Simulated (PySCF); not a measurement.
Gas-phase reaction: GaCl2 + HCl ⇌ GaH + 3 Cl

Method: PySCF energies (xtb for GFN2) plus ideal-gas RRHO corrections (1 bar). † marks an energy on the PBE0/def2-TZVP geometry and frequencies; other levels use their own. MP2 and CCSD(T) freeze the core. Open shells (unrestricted): GaCl2 (multiplicity 2), Cl (multiplicity 2, electronic degeneracy 6); the rest are closed-shell singlets. GFN2 has no spin-polarisation term. Spin-orbit splitting is ignored; it lowers the true energy and changes the entropy of Cl. B3LYP is the form with VWN-RPA correlation. Ga: all electrons, no relativistic terms. GaCl2, GaH: computed as isolated molecules; such fragments, hydroxides, amides, oligomers or adducts are transient or little studied in the gas. MP2 isn't extrapolated to the basis-set limit; its ΔH°(298 K) is 807.5 kJ in def2-SVP and 869.2 kJ in def2-TZVPP. CCSD(T) isn't extrapolated to the basis-set limit; its ΔH°(298 K) is 756.7 kJ in def2-SVP and 807.0 kJ in def2-TZVPP. The harmonic model lacks anharmonicity and excited electronic states, which grow with temperature; levels with a mode under 35 cm⁻¹ are left out. Soft modes under 120 cm⁻¹ make the harmonic entropy rough for GaCl2.

| level | ΔE electronic, kJ | ΔH°(298 K), kJ | ΔS°(298 K), J/K | ΔG°(600 K), kJ |
|---|---|---|---|---|
| B3LYP/def2-TZVP† | 796 | 787 | 215 | 657 |
| CCSD(T)/def2-SVP† | 765 | 757 | 215 | 627 |
| GFN2-xTB | 851 | 842 | 211 | 714 |
| M06-2X/def2-TZVP† | 864 | 856 | 215 | 726 |
| MP2/def2-SVP† | 816 | 807 | 215 | 677 |
| PBE0/def2-SVP† | 842 | 833 | 215 | 703 |
| PBE0/def2-TZVP | 848 | 839 | 215 | 709 |
| r2SCAN/def2-TZVP† | 872 | 863 | 215 | 733 |
| LDA/def2-TZVP† | 988 | 980 | 215 | 850 |
| ωB97M-V/def2-TZVP† | 842 | 833 | 215 | 703 |
| ωB97X-V/def2-TZVP† | 839 | 831 | 215 | 700 |
ΔH° is lowest at CCSD(T)/def2-SVP† and highest at LDA/def2-TZVP†. No reference value is set beside these.
